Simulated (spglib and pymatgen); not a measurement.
## Sm$_{2}$CoNiO$_{6}$: a form to analyse

Space group P2₁/c (No. 14); a = 5.3464 Å, b = 5.6112 Å, c = 9.3246 Å, α = 90.00°, β = 124.48°, γ = 90.00°

```
atom  site  symmetry       x       y       z
----  ----  --------  ------  ------  ------
Sm      4e         1  0.2668  0.0654  0.2518
Co      2b        -1  0.5000  0.5000  0.5000
Ni      2c        -1  0.0000  0.0000  0.5000
O       4e         1  0.1577  0.4734  0.2510
O       4e         1  0.2615  0.8074  0.0465
O       4e         1  0.3501  0.2975  0.0499
```

Q: Compute the powder pattern for Cu Kα radiation (λ = 1.54184 Å).

A: Simulated powder pattern, Cu Kα, λ = 1.54184 Å (kinematic, ideal powder, no thermal factors, no anomalous dispersion; the 30 strongest lines at most, above 1 %, up to 2θ = 90°):

```tsv
2θ (°)	I/Imax (%)	hkl
22.98	25	(-1 1 1)
23.14	18	(002)
25.70	19	(110)
25.84	19	(-1 1 2)
31.90	38	(020)
32.73	100	(111)
32.95	98	(-1 1 3)
33.52	49	(-2 0 2)
34.02	25	(021)
39.78	9.6	(022)
40.96	9.7	(200)
41.31	10	(-2 0 4)
46.95	38	(-2 2 2)
47.30	30	(004)
48.09	14	(023)
48.43	12	(-2 2 1)
48.59	12	(-2 2 3)
53.20	16	(130)
53.27	16	(-1 3 2)
58.19	16	(024)
58.95	12	(202)
59.30	21	(-3 1 1)
59.49	11	(-2 0 6)
59.71	21	(-3 1 5)
63.95	8.6	(132)
64.15	8.5	(-1 3 4)
68.60	9.6	(222)
69.10	10	(-2 2 6)
78.49	8.1	(115)
78.85	8.1	(-1 1 7)
```

The structure is the DFT-relaxed one (GGA, GGA+U or r2SCAN) of Materials Project entry mp-1219319. Worked out with spglib and pymatgen to 0.01 Å.
